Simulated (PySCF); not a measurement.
Gas-phase reaction: SnF4 + SnF2 + H2 ⇌ 2 SnHF3

Energies from PySCF (xtb for GFN2), thermal terms from the rigid-rotor harmonic-oscillator model, ideal gas at 1 bar. † marks an energy on the PBE0/def2-TZVP geometry and frequencies; other levels use their own. MP2 freezes the core. All species are closed-shell singlets. Sn: scalar-relativistic def2 core potential, no spin-orbit coupling. SnHF3: computed as isolated molecules; such fragments, hydroxides, amides, oligomers or adducts are transient or little studied in the gas. MP2 isn't extrapolated to the basis-set limit; its ΔH°(298 K) is -4.3 kJ in def2-SVP and 19.8 kJ in def2-TZVPP. The harmonic model lacks anharmonicity and excited electronic states, which grow with temperature; levels with a mode under 35 cm⁻¹ are left out.

```json
[
 {"level": "GFN2-xTB", "ΔE electronic, kJ": "150", "ΔH°(298 K), kJ": "150", "ΔS°(298 K), J/K": "-114", "ΔG°(1800 K), kJ": "344"},
 {"level": "MP2/def2-TZVPP†", "ΔE electronic, kJ": "15", "ΔH°(298 K), kJ": "20", "ΔS°(298 K), J/K": "-112", "ΔG°(1800 K), kJ": "218"},
 {"level": "PBE/def2-SVP", "ΔE electronic, kJ": "20", "ΔH°(298 K), kJ": "23", "ΔS°(298 K), J/K": "-113", "ΔG°(1800 K), kJ": "221"},
 {"level": "PBE/def2-TZVP†", "ΔE electronic, kJ": "29", "ΔH°(298 K), kJ": "33", "ΔS°(298 K), J/K": "-112", "ΔG°(1800 K), kJ": "231"},
 {"level": "PBE0/def2-QZVP†", "ΔE electronic, kJ": "7", "ΔH°(298 K), kJ": "11", "ΔS°(298 K), J/K": "-112", "ΔG°(1800 K), kJ": "210"},
 {"level": "LDA/def2-TZVP†", "ΔE electronic, kJ": "-9", "ΔH°(298 K), kJ": "-5", "ΔS°(298 K), J/K": "-112", "ΔG°(1800 K), kJ": "193"},
 {"level": "ωB97M-V/def2-TZVP†", "ΔE electronic, kJ": "8", "ΔH°(298 K), kJ": "12", "ΔS°(298 K), J/K": "-112", "ΔG°(1800 K), kJ": "211"}
]
```
ΔH° is lowest at LDA/def2-TZVP† and highest at GFN2-xTB. No reference value is set beside these.
